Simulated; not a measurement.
Job for the program: R-wB97X-V/def2-TZVPP on CH4O2Pb (SMILES C[O][Pb][OH]), a point of a torsion scan. Elements past Kr take the def2 small-core potentials; no spin–orbit coupling.

Input for the program:
```yaml
crystal:
  periodic: [false, false, false]
  atoms:
    - {symbol: C, position_ang: [-1.32583990, 0.08808281, 0.35712612]}
    - {symbol: O, position_ang: [-1.32749912, 1.46731428, 0.23804950]}
    - {symbol: Pb, position_ang: [-1.24825515, 3.12026394, -1.02971257]}
    - {symbol: O, position_ang: [-1.04774163, 2.35859588, -2.98922074]}
    - {symbol: H, position_ang: [-0.90977237, -0.40465739, -0.53077785]}
    - {symbol: H, position_ang: [-2.34967203, -0.27944040, 0.50448786]}
    - {symbol: H, position_ang: [-0.72810098, -0.20634177, 1.22917026]}
    - {symbol: H, position_ang: [-1.00603057, 1.45120102, -3.27498488]}
basis:
  gaussian:
    orbitals: def2-TZVPP
hamiltonian:
  xc: {name: wB97X-V}
scf: {lower_state_search: off}
```

The log:

```
WARN dft: RAYON_NUM_THREADS=1 ignored (pool sized by the plan → 1); use --threads N
Functional definition: wB97X-V
these checks for a lower state are left out or cut short: stability, starts, cluster_reference, orbital_swaps, neighbouring_geometries, increment
integrals: 0.14 GiB planned
1135 factors; their error is unknown
integrals: 0.17 GiB planned
312 factors; integrals over basis functions are off by at most 1.1e-5 eV
mean field: 1.17 GiB planned
mean field evaluation 1: about -10434.7608 eV, gradient 7.5e1 eV
mean field evaluation 2: about -10422.2917 eV, gradient 1.1e2 eV
mean field evaluation 4: about -10444.9807 eV, gradient 2.6e0 eV
mean field evaluation 8: about -10445.0023 eV, gradient 1.4e-1 eV
mean field evaluation 16: about -10445.0277 eV, gradient 2.4e-4 eV
mean field -10445.02772923 eV, -383.8476891551 hartree, gradient 7.5e-6 eV, S^2 0.000000; 0 other end points of the search recorded, 0 dependent functions left out
reference -10445.02772695 eV, -383.8476890712 hartree; 24, 24 occupied and 175, 175 virtual orbitals, 1135 factors
Total energy: -10445.02772695 eV, -383.8476890712 hartree
Checks for a lower state left out: stability, starts, cluster_reference, orbital_swaps, neighbouring_geometries, increment
```

The run converged.

Cost: very roughly 12 core-seconds.
